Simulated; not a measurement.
**Bands, cutoff and cost in G0W0 for Si3N4 (I-43d)**

How do accuracy and time trade against each other in G0W0 on Si3N4 (I-43d)?

Method: G0W0 on LDA, plane waves, PAW.

## Step 1: The starting structure

Symmetry: I-43d, No. 220, cubic system. Conventional cell: a = 6.475 Å, b = 6.475 Å, c = 6.475 Å, α = 90.00°, β = 90.00°, γ = 90.00°. Si has 4 N at 1.75 Å nearest. Nearest to N lie 3 Si at 1.75 Å. Farther neighbours and most contacts between anions are not listed.

As a file:

```cif
data_structure
_symmetry_space_group_name_H-M 'I-43d'
_symmetry_Int_Tables_number 220
_cell_length_a 6.4747
_cell_length_b 6.4747
_cell_length_c 6.4747
_cell_angle_alpha 90.000
_cell_angle_beta 90.000
_cell_angle_gamma 90.000
_cell_volume 271.43
loop_
_atom_site_label
_atom_site_type_symbol
_atom_site_symmetry_multiplicity
_atom_site_Wyckoff_symbol
_atom_site_fract_x
_atom_site_fract_y
_atom_site_fract_z
_atom_site_occupancy
Si1 Si 12 b 0.37500 0.50000 0.75000 1
N1 N 16 c 0.28140 0.28140 0.28140 1
```

The cell and positions come from the Crystallography Open Database and are kept as given unless a step says otherwise. This is not the form that Si3N4 usually takes at ambient conditions. The default PAW set here is soft_2. Its files were made with PBE.

## Step 2: 102 empty bands, screening to 48 eV

Now the one-shot GW correction: screening in the RPA, then the self-energy of the levels asked for.

The input, input.yaml:

```yaml
crystal:
  lattice:
    - [-3.23735, 3.23735, 3.23735]
    - [3.23735, -3.23735, 3.23735]
    - [3.23735, 3.23735, -3.23735]
  atoms:
    - { symbol: Si, position: [0.25, 0.125, 0.875] }
    - { symbol: Si, position: [0.875, 0.25, 0.125] }
    - { symbol: Si, position: [0.75, 0.375, 0.625] }
    - { symbol: Si, position: [0.625, 0.75, 0.375] }
    - { symbol: Si, position: [0.125, 0.875, 0.25] }
    - { symbol: Si, position: [0.375, 0.625, 0.75] }
    - { symbol: "N", position: [0.5628, 0.5628, 0.5628] }
    - { symbol: "N", position: [0.4372, 0.5, 0.0] }
    - { symbol: "N", position: [0.5, 0.0, 0.9372] }
    - { symbol: "N", position: [0.0, 0.4372, 0.5] }
    - { symbol: "N", position: [0.9372, 0.5, 0.0] }
    - { symbol: "N", position: [0.0628, 0.0628, 0.0628] }
    - { symbol: "N", position: [0.0, 0.9372, 0.5] }
    - { symbol: "N", position: [0.5, 0.0, 0.4372] }
kpoints:
  mp_grid: { grid: [4, 4, 4] }
hamiltonian:
  xc: lda
scf:
  occupations: { method: fixed }
gw:
  n_empty_bands: 102
  ecut_chi: 48
  qp_bands: [v4, c4]
  qp_kpoints: band_edges
  screening: { model: contour_deformation }
```

Launch:

```console
dft run input.yaml --threads 3 --pin off --max-ram 92160MiB --backend cuda --events-out ev --progress --plain --runs-dir out --devices 1 --max-vram 13GiB
```

Numbers of over 12 decimals in the logs are rounded to 6 here.

What it wrote:

```text
GPUs: using 1 of 1 available (devices: 1).
Engine: dft, x86_64-unknown-linux-gnu
Pseudopotentials: kind: paw
Pseudopotential: Si, paw, valence charge 4, recommended cutoff 420 eV (normal), Si.paw
Pseudopotential: N, paw, valence charge 5, recommended cutoff 420 eV (normal), N.paw
Functional definition: SPW92
  exchange = slater_x
  correlation = pw_c
device memory: the entry about to start is reckoned to put 2.5 GiB on a device that reports 48.4 GiB free (of which the cap on the GPU budget leaves the run 13.0 GiB)
GPU FFT provider: cuFFT
GPU libraries: cuBLAS 13.8.2, cuFFT 12.4.0, cuSOLVER 12.3.4
Crystal: 14 atoms, lattice volume = 135.715 Å³
Basis set: ecut = 420 eV, 2659 PW (Γ)
Bands: 46, of which v1, the nominal top of the filled ones, is band 32 counted from 1 (31 counted from 0)
Symmetry: 24 space group operations
Space group: I-43d (ITA 220), of the structure as read, at distance tolerance 5.1e-5 Å
k-points: 8 of 64 (time reversal used)
Non-local potential: Si, projectors of the file, l = 0: 2, l = 1: 2, l = 2: 2
Non-local potential: N, projectors of the file, l = 0: 2, l = 1: 2, l = 2: 1
PAW form: soft (Blöchl's): semilocal exchange-correlation on the pseudo side does not see the compensation charge
PAW frozen core: Si, regenerated for the run's functional, and the local potential with it (the file was generated under x = pbe(κ = 0.804, μ = 0.219515), c = pbe(β = 0.066725))
PAW frozen core: N, regenerated for the run's functional, and the local potential with it (the file was generated under x = pbe(κ = 0.804, μ = 0.219515), c = pbe(β = 0.066725))
PAW one-centre angular grid: Si, 110 points (default); XC on 64 Gauss nodes
PAW one-centre angular grid: N, 110 points (default); XC on 64 Gauss nodes
Initial density: superposition of atomic densities (neutral atoms: chi_scale 0, normalization atom), corrected by the library's trained network
Initial wavefunctions: pseudopotential atomic-orbital guess
GPU buffer pool allocated for 64000 grid points (all kernels)
GPU transforms: local potential and band sums: pruned to the plane-wave sphere, on 40×40×40
Functional: x = slater, c = lda
SCF iter   1: F=—  HF=-6659.554731 eV  |F-HF|=—  |Δ(HF+E_count)|=         —  Δρ=1.10e-2  dr2=1.65e-1  ethr=1.77e-3  ⟨swp⟩=5.0  Hψ=1510  notcnv=0  defer=86
preconditioner: auto → Resta (q_TF=auto, 2.407 Å⁻¹)  ε∞=4.4  [insulator: Δε(μ)=3.800 eV  Ē_g=13.881 eV  n_scr=42 (ndim 8)  ℏωp=25.5 eV  f_vac=0.000  ε∞_Penn≈4.4]
SCF iter   2: F=—  HF=-6659.507119 eV  |F-HF|=—  |Δ(HF+E_count)|=   4.76e-2  Δρ=3.74e-3  dr2=9.30e-3  ethr=2.58e-4  ⟨swp⟩=2.5  Hψ=635  notcnv=0  defer=92
SCF iter   3: F=—  HF=-6659.504343 eV  |F-HF|=—  |Δ(HF+E_count)|=   2.78e-3  Δρ=1.61e-3  dr2=1.74e-3  ethr=1.45e-5  ⟨swp⟩=1.5  Hψ=326  notcnv=0  defer=92
SCF iter   4: F=—  HF=-6659.503746 eV  |F-HF|=—  |Δ(HF+E_count)|=   5.97e-4  Δρ=1.21e-4  dr2=1.09e-5  ethr=2.72e-6  ⟨swp⟩=2.2  Hψ=577  notcnv=0  defer=92
SCF iter   5: F=—  HF=-6659.503748 eV  |F-HF|=—  |Δ(HF+E_count)|=   1.90e-6  Δρ=1.78e-5  dr2=3.85e-7  ethr=1.71e-8  ⟨swp⟩=2.1  Hψ=579  notcnv=0  defer=65
SCF iter   6: F=-6659.503748 eV  HF=-6659.503748 eV  |F-HF|=4.11e-10  |Δ(HF+E_count)|=   5.71e-8  Δρ=2.80e-6  dr2=9.27e-9  ethr=1.56e-10  ⟨swp⟩=11.8  Hψ=1571  notcnv=0
SCF 1 converged in 6 iterations: F = -6659.503748 eV  dr2 = 9.27e-9
  greatest PAW one-centre occupation: 0.780 electrons in one spin orbital (limit 2), on the N atom at site 8 (counted from 0), in its partial waves of l = 0
device memory: the entry about to start is reckoned to put 3.2 GiB on a device that reports 52.2 GiB free (of which the cap on the GPU budget leaves the run 13.0 GiB)
NSCF: frozen V_eff on 8 k-points
the band table was solved once the SCF had ended and its energy, with any forces and stress, was formed, with the checks that follow a solve (1515 applications of the Hamiltonian). They found nothing against the state; the energy, forces and stress were not computed again (output.eigenvalues in the input reference)
device memory: the entry about to start is reckoned to put 4.1 GiB on a device that reports 52.8 GiB free (of which the cap on the GPU budget leaves the run 13.0 GiB)
NSCF: frozen V_eff on 8 k-points
G₀W₀ screening: q 1/8
[... further progress lines ...]
SCF converged after 6 iterations
Free energy (F): -6659.503748 eV
Harris-Foulkes:  -6659.503748 eV  (|F-HF|=4.11e-10)
Internal energy: -6659.503748 eV  (E = F + TS)
E sigma→0 (E₀):  -6659.503748 eV
Fermi energy:    9.041826 eV
--- Per-component energies (eV) ---
  E_band       = 123.276820
  E_kinetic    = 1343.345049
  E_local      = -1760.783455  (includes V_loc(G=0)·N_el)
  E_nonlocal   = 525.628096
  E_hartree    = 553.439913
  E_xc         = -817.007841
  E_vxc        = -907.680854  (∫ρ·V_xc dr)
  E_paw        = -3866.970074  (= ΣΔE_a)
  E_vpaw       = -184.113816  (= ΣTr[D̂ρ^β])
  E_aug_tail   = 0.000799  (compensation charges beyond the density's cutoff)
  E_ewald      = -2638.302572
  E_core_change = 1.146337  (= ΣΔE_core)
  E_smearing   = -0.000000  (= −TS)
  E_closure    = -0.000000  (closes the sum)
  Σ components = -6659.503748   (vs F -6659.503748, Δ=0.00e0)
--- Band table (eV; the first three rows and the last of 8) ---
  k-point 0: bands = [... 28 lower, 8.8931, 8.8931, 8.8931, 8.9929, 13.5130, 13.5130, 13.6164, 13.6164, ... 10 higher]
  k-point 1: bands = [... 28 lower, 8.1478, 8.4885, 8.9627, 8.9731, 13.1138, 13.2519, 14.0578, 14.4502, ... 10 higher]
  k-point 2: bands = [... 28 lower, 7.7580, 7.7580, 9.0418, 9.0418, 13.8603, 13.8603, 14.8968, 14.8968, ... 10 higher]
  k-point 7: bands = [... 28 lower, 7.1239, 7.1239, 7.8367, 7.8367, 14.2965, 14.2965, 14.2965, 14.2965, ... 10 higher]
--- G₀W₀: contour deformation, 5 samples at zero and on the imaginary axis and 2 off it, 64 q-points, 102 empty bands' worth ---
  eigenvalues of the whole cell's RPA ε∞ on this k-mesh (on a slab, of 1 + 4πα/V) = 4.6400, 4.6400, 4.6400; static W/v taken at q = 0 is 0.215519
  bands read: the sum over 134 bands ends inside a degenerate multiplet in 2 slots, whose members it reads at an even weight; the widest, k=4: bands 133 to 136 (counted from 1) at 2/4 each
  gw.qp_kpoints: band_edges: 8 of 8 stored k-points solved, in 1 pass; an edge of the gap read off the rows below is read off those points alone
    ik  band        ε_KS         Σx   Σc(E_QP)       V_xc       Z   E_QP_lin       E_QP  E_QP is
     0    29      8.8931   -21.6220     3.8689   -17.7865  0.7982     8.9265     8.9265  root
     0    30      8.8931   -21.6220     3.8689   -17.7865  0.7982     8.9265     8.9265  root
     0    31      8.8931   -21.6220     3.8689   -17.7865  0.7982     8.9265     8.9265  root
     0    32      8.9929   -21.7001     3.9508   -17.7628  0.7981     9.0065     9.0065  root
     0    33     13.5130    -6.8946    -3.9865   -12.3737  0.8351    15.0217    15.0056  root
     0    34     13.5130    -6.8946    -3.9865   -12.3737  0.8351    15.0217    15.0056  root
     0    35     13.6164    -8.8396    -4.0015   -14.3851  0.8298    15.1778    15.1605  root
     0    36     13.6164    -8.8396    -4.0015   -14.3851  0.8298    15.1778    15.1605  root
     1    29      8.1478   -21.2201     3.9152   -17.1982  0.7946     8.0411     8.0412  root
     1    30      8.4885   -21.2739     3.8904   -17.3412  0.7973     8.4463     8.4463  root
     1    31      8.9627   -21.6811     3.8794   -17.8432  0.7984     9.0042     9.0042  root
     1    32      8.9731   -21.7144     3.9070   -17.8408  0.7981     9.0065     9.0065  root
     1    33     13.1138    -7.5696    -3.9794   -12.9931  0.8354    14.5723    14.5579  root
     1    34     13.2519    -7.1763    -3.9518   -12.5814  0.8357    14.7199    14.7052  root
     1    35     14.0578    -8.5173    -4.1343   -14.2242  0.8296    15.6491    15.6303  root
     1    36     14.4502    -8.7348    -4.1330   -14.5222  0.8261    16.1267    16.1046  root
     2    29      7.7580   -21.1501     3.9323   -17.1083  0.7951     7.6484     7.6486  root
     2    30      7.7580   -21.1501     3.9323   -17.1083  0.7951     7.6484     7.6486  root
     2    31      9.0418   -21.8039     3.9128   -17.9399  0.7984     9.0906     9.0906  root
     2    32      9.0418   -21.8039     3.9128   -17.9399  0.7984     9.0906     9.0906  root
     2    33     13.8603    -7.3798    -4.0100   -12.9274  0.8313    15.4158    15.3978  root
     2    34     13.8603    -7.3798    -4.0100   -12.9274  0.8313    15.4158    15.3978  root
     2    35     14.8968    -8.9986    -4.3041   -14.9516  0.8243    16.5687    16.5457  root
     2    36     14.8968    -8.9986    -4.3041   -14.9516  0.8243    16.5687    16.5457  root
[...]
7    29      7.1239   -20.9833     4.0956   -16.6816  0.7891     6.9173     6.9178  root
     7    30      7.1239   -20.9833     4.0956   -16.6816  0.7891     6.9173     6.9178  root
     7    31      7.8367   -21.1205     4.0618   -16.8913  0.7910     7.6690     7.6693  root
     7    32      7.8367   -21.1205     4.0618   -16.8913  0.7910     7.6690     7.6693  root
     7    33     14.2965    -6.8548    -4.2014   -12.5598  0.8314    15.8181    15.8001  root
     7    34     14.2965    -6.8548    -4.2014   -12.5598  0.8314    15.8181    15.8001  root
     7    35     14.2965    -6.8548    -4.2014   -12.5598  0.8314    15.8181    15.8001  root
     7    36     14.2965    -6.8548    -4.2014   -12.5598  0.8314    15.8181    15.8001  root
```

Wall time 13 s (1 × NVIDIA H100 80GB HBM3 (shared by 6 runs) with 3 threads of AMD EPYC 7R13 (Zen 3), shared host); peak memory 1.1 GiB; 9.1 s of CPU time.

Reading the cycles: dr2 is the Hartree energy of the density residual (eV), the measure of convergence; HF is the Harris–Foulkes estimate of the energy, which meets the free energy F at convergence.

Numbers from this step:

```
bands summed                                 : 134
RPA ε∞ on this mesh (eigenvalues)            : 4.640, 4.640, 4.640
plane waves in the screening matrix          : 87
q-points in the mesh                         : 64
G0W0 gap on the mesh                         : 5.299 eV
k of the valence top                         : 0, 0, -0.5
k of the conduction bottom                   : 0.25, 0.25, -0.25
starting gap on the mesh                     : 3.949 eV
Z at the valence top                         : 0.7984
Z at the conduction bottom                   : 0.8381
least direct G0W0 gap on the computed points : 5.551 eV
```

The gap on the mesh goes from 3.95 eV to 5.30 eV, a correction of +1.35 eV. Between the two edge states, bare exchange in place of the xc potential would open the gap by 9.22 eV, and correlation takes back 7.87 eV.

## Step 3: 289 empty bands, screening to 96 eV

Bands and screening cutoff are moved together, since each hides the error of the other.

Edit input.yaml of step 2 so:

```diff
@@ -27,4 +27,4 @@
 gw:
-  n_empty_bands: 102
-  ecut_chi: 48
+  n_empty_bands: 289
+  ecut_chi: 96
   qp_bands: [v4, c4]
```

What it wrote:

```text
GPUs: using 1 of 1 available (devices: 1).
[...]
GPU FFT provider: cuFFT
GPU libraries: cuBLAS 13.8.2, cuFFT 12.4.0, cuSOLVER 12.3.4
Crystal: 14 atoms, lattice volume = 135.715 Å³
Basis set: ecut = 420 eV, 2659 PW (Γ)
Bands: 46, of which v1, the nominal top of the filled ones, is band 32 counted from 1 (31 counted from 0)
Symmetry: 24 space group operations
[...]
k-points: 8 of 64 (time reversal used)
[...]
GPU buffer pool allocated for 64000 grid points (all kernels)
[...]
SCF iter   1: F=—  HF=-6659.554731 eV  |F-HF|=—  |Δ(HF+E_count)|=         —  Δρ=1.10e-2  dr2=1.65e-1  ethr=1.77e-3  ⟨swp⟩=5.0  Hψ=1510  notcnv=0  defer=86
[...]
SCF iter   6: F=-6659.503748 eV  HF=-6659.503748 eV  |F-HF|=4.11e-10  |Δ(HF+E_count)|=   5.71e-8  Δρ=2.80e-6  dr2=9.27e-9  ethr=1.56e-10  ⟨swp⟩=11.8  Hψ=1571  notcnv=0
SCF 1 converged in 6 iterations: F = -6659.503748 eV  dr2 = 9.27e-9
[...]
NSCF: frozen V_eff on 8 k-points
[...]
G₀W₀ screening: q 1/8
[... further progress lines ...]
SCF converged after 6 iterations
Free energy (F): -6659.503748 eV
[...]
Internal energy: -6659.503748 eV  (E = F + TS)
E sigma→0 (E₀):  -6659.503748 eV
Fermi energy:    9.041826 eV
[...]
--- Band table (eV; the first three rows and the last of 8) ---
  k-point 0: bands = [... 28 lower, 8.8931, 8.8931, 8.8931, 8.9929, 13.5130, 13.5130, 13.6164, 13.6164, ... 10 higher]
  k-point 1: bands = [... 28 lower, 8.1478, 8.4885, 8.9627, 8.9731, 13.1138, 13.2519, 14.0578, 14.4502, ... 10 higher]
  k-point 2: bands = [... 28 lower, 7.7580, 7.7580, 9.0418, 9.0418, 13.8603, 13.8603, 14.8968, 14.8968, ... 10 higher]
  k-point 7: bands = [... 28 lower, 7.1239, 7.1239, 7.8367, 7.8367, 14.2965, 14.2965, 14.2965, 14.2965, ... 10 higher]
[...]
0    29      8.8931   -21.6220     3.4006   -17.7865  0.7890     8.4566     8.4582  root
     0    30      8.8931   -21.6220     3.4006   -17.7865  0.7890     8.4566     8.4582  root
     0    31      8.8931   -21.6220     3.4006   -17.7865  0.7890     8.4566     8.4582  root
     0    32      8.9929   -21.7001     3.4839   -17.7628  0.7887     8.5379     8.5396  root
     0    33     13.5130    -6.8946    -4.3699   -12.3737  0.8307    14.6308    14.6223  root
     0    34     13.5130    -6.8946    -4.3699   -12.3737  0.8307    14.6308    14.6223  root
     0    35     13.6164    -8.8396    -4.3515   -14.3851  0.8231    14.8204    14.8105  root
     0    36     13.6164    -8.8396    -4.3515   -14.3851  0.8231    14.8204    14.8105  root
[...]
7    33     14.2965    -6.8548    -4.5806   -12.5598  0.8267    15.4305    15.4209  root
     7    34     14.2965    -6.8548    -4.5806   -12.5598  0.8267    15.4305    15.4209  root
     7    35     14.2965    -6.8548    -4.5806   -12.5598  0.8267    15.4305    15.4209  root
     7    36     14.2965    -6.8548    -4.5806   -12.5598  0.8267    15.4305    15.4209  root
```

Elapsed: 22 s, on 1 × NVIDIA H100 80GB HBM3 (shared by 6 runs) with 3 threads; peak memory 1.4 GiB; 29 s of CPU time.

This step gave:

```yaml
bands_summed: 321
rpa_eps_infinity_on_this_mesh_eigenvalues: 4.559, 4.559, 4.559
plane_waves_in_the_screening_matrix: 321
q_points_in_the_mesh: 64
g0w0_gap_on_the_mesh: 5.416 eV
k_of_the_valence_top: 0, 0, -0.5
k_of_the_conduction_bottom: 0.25, 0.25, -0.25
starting_gap_on_the_mesh: 3.949 eV
z_at_the_valence_top: 0.7890
z_at_the_conduction_bottom: 0.8340
least_direct_g0w0_gap_on_the_computed_points: 5.674 eV
```

Against the run with 4×4×4 mesh, 102 empty bands, screening to 48 eV, the gap moves by +0.12 eV.

## Step 4: 623 empty bands, screening to 160 eV

Edit input.yaml of step 3 so:

```diff
@@ -27,4 +27,4 @@
 gw:
-  n_empty_bands: 289
-  ecut_chi: 96
+  n_empty_bands: 623
+  ecut_chi: 160.0
   qp_bands: [v4, c4]
```

What it wrote:

```text
GPUs: using 1 of 1 available (devices: 1).
[...]
GPU FFT provider: cuFFT
GPU libraries: cuBLAS 13.8.2, cuFFT 12.4.0, cuSOLVER 12.3.4
Crystal: 14 atoms, lattice volume = 135.715 Å³
Basis set: ecut = 420 eV, 2659 PW (Γ)
Bands: 46, of which v1, the nominal top of the filled ones, is band 32 counted from 1 (31 counted from 0)
Symmetry: 24 space group operations
[...]
k-points: 8 of 64 (time reversal used)
[...]
0    36     13.6164    -8.8396    -4.5321   -14.3851  0.8211    14.6369    14.6299  root
[...]
7    33     14.2965    -6.8548    -4.7311   -12.5598  0.8257    15.2775    15.2704  root
     7    34     14.2965    -6.8548    -4.7311   -12.5598  0.8257    15.2775    15.2704  root
     7    35     14.2965    -6.8548    -4.7311   -12.5598  0.8257    15.2775    15.2704  root
     7    36     14.2965    -6.8548    -4.7311   -12.5598  0.8257    15.2775    15.2704  root
[key lines of the parts left out:]
SCF converged after 6 iterations
Free energy (F): -6659.503748 eV
Fermi energy:    9.041826 eV
```

The job ended after 41 s (1 × NVIDIA H100 80GB HBM3 (shared by 6 runs) with 3 threads; peak memory 2 GiB; 60 s of CPU time).

This step gave:

```
bands summed                                 : 655
RPA ε∞ on this mesh (eigenvalues)            : 4.532, 4.532, 4.532
plane waves in the screening matrix          : 627
G0W0 gap on the mesh                         : 5.598 eV
k of the valence top                         : 0, 0, -0.5
k of the conduction bottom                   : 0.25, 0.25, -0.25
starting gap on the mesh                     : 3.949 eV
least direct G0W0 gap on the computed points : 5.832 eV
```

Against the run with 4×4×4 mesh, 289 empty bands, screening to 96 eV, the gap moves by +0.18 eV.

## Step 5: Changing the k mesh: 2×2×2 mesh, 289 empty bands, screening to 96 eV

A second mesh at equal bands and cutoff isolates the sampling error. Bands and cutoff differ from the step before, so it is read against an earlier run that matches them.

Edit input.yaml of step 4 so:

```diff
@@ -21,3 +21,3 @@
 kpoints:
-  mp_grid: { grid: [4, 4, 4] }
+  mp_grid: { grid: [2, 2, 2] }
 hamiltonian:
@@ -27,4 +27,4 @@
 gw:
-  n_empty_bands: 623
-  ecut_chi: 160.0
+  n_empty_bands: 289
+  ecut_chi: 96
   qp_bands: [v4, c4]
```

What it wrote:

```text
GPUs: using 1 of 1 available (devices: 1).
[...]
GPU FFT provider: cuFFT
GPU libraries: cuBLAS 13.8.2, cuFFT 12.4.0, cuSOLVER 12.3.4
Crystal: 14 atoms, lattice volume = 135.715 Å³
Basis set: ecut = 420 eV, 2659 PW (Γ)
Bands: 46, of which v1, the nominal top of the filled ones, is band 32 counted from 1 (31 counted from 0)
Symmetry: 24 space group operations
[...]
k-points: 3 of 8
[...]
0    36     13.6174    -8.7281    -4.4713   -14.3833  0.8202    14.8116    14.8013  root
[...]
2    33     14.2977    -6.7803    -4.6710   -12.5575  0.8244    15.4136    15.4040  root
     2    34     14.2977    -6.7803    -4.6710   -12.5575  0.8244    15.4136    15.4040  root
     2    35     14.2977    -6.7803    -4.6710   -12.5575  0.8244    15.4136    15.4040  root
     2    36     14.2977    -6.7803    -4.6710   -12.5575  0.8244    15.4136    15.4040  root
[key lines of the parts left out:]
SCF converged after 6 iterations
Free energy (F): -6659.386125 eV
Fermi energy:    9.051965 eV
```

Run time: 9.3 s. Hardware: 1 × NVIDIA H100 80GB HBM3 (shared by 6 runs) with 3 threads; peak memory 1.1 GiB; 9.5 s of CPU time.

This step gave:

- bands summed: 321
- RPA ε∞ on this mesh (eigenvalues): 4.736, 4.736, 4.736
- plane waves in the screening matrix: 321
- G0W0 gap on the mesh: 5.980 eV
- k of the valence top: 0, 0, -0.5
- k of the conduction bottom: 0, 0, 0
- starting gap on the mesh: 4.461 eV
- least direct G0W0 gap on the computed points: 6.063 eV

Against the run with 4×4×4 mesh, 289 empty bands, screening to 96 eV, the gap moves by +0.56 eV, while the start moved by +0.51 eV. A band edge is found at another k point on this mesh.

[end of part 1 of 2]

[Paths, hosts, dates, memory and timing lines, banners, echoed tables and standing remarks are left out of the program output.]

[Logs are printed without paths, hosts, clocks, repeated set-up lines and the standing remarks that a program may print on its own settings, such as how far it seeks lower states.]

[Runs of the session that timed out or met a known fault of the program may be left out.]

[Cells called generated may have been cut or substituted from an entry of the Crystallography Open Database or the Materials Project.]

[Hosts, paths, dates, database ids (printed as entryN), source tags and the programs' standing remarks are cut or masked in the printed files.]
